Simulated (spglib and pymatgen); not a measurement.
Space group Cmcm (No. 63); a = 4.1912 Å, b = 13.7448 Å, c = 5.6879 Å, α = 90.00°, β = 90.00°, γ = 90.00°

| atom | site | symmetry | x | y | z |
|---|---|---|---|---|---|
| Ba | 4c | m2m | 0.0000 | 0.6372 | 0.2500 |
| Mg | 4c | m2m | 0.0000 | 0.0959 | 0.7500 |
| H | 8f | m.. | 0.0000 | 0.1887 | 0.5091 |
| H | 4c | m2m | 0.0000 | 0.4160 | 0.2500 |
| H | 4a | 2/m.. | 0.0000 | 0.0000 | 0.0000 |

Task: Describe the stacking of atomic layers parallel to (010) and the surface mesh of an ideal cut.

Result: Surface mesh 4.191 Å × 5.688 Å, angle 90.0°, area 23.84 Å². The stacking repeats (up to a lateral shift) every 6.872 Å. Layers (atoms within 0.1 Å grouped), per mesh:

```json
[
 {"layer": "1", "height (Å)": "0.00", "atoms": "H2", "gap to next (Å)": "0.71"},
 {"layer": "2", "height (Å)": "0.71", "atoms": "Ba", "gap to next (Å)": "0.57"},
 {"layer": "3", "height (Å)": "1.28", "atoms": "Mg", "gap to next (Å)": "0.16"},
 {"layer": "4", "height (Å)": "1.44", "atoms": "H", "gap to next (Å)": "1.15"},
 {"layer": "5", "height (Å)": "2.59", "atoms": "H2", "gap to next (Å)": "1.15"},
 {"layer": "6", "height (Å)": "3.75", "atoms": "H", "gap to next (Å)": "0.16"},
 {"layer": "7", "height (Å)": "3.91", "atoms": "Mg", "gap to next (Å)": "0.57"},
 {"layer": "8", "height (Å)": "4.48", "atoms": "Ba", "gap to next (Å)": "0.71"},
 {"layer": "9", "height (Å)": "5.19", "atoms": "H2", "gap to next (Å)": "1.68"}
]
```

The structure is the DFT-relaxed one (GGA, GGA+U or r2SCAN) of Materials Project entry mp-643718. Analysis: spglib and pymatgen, 0.01 Å.
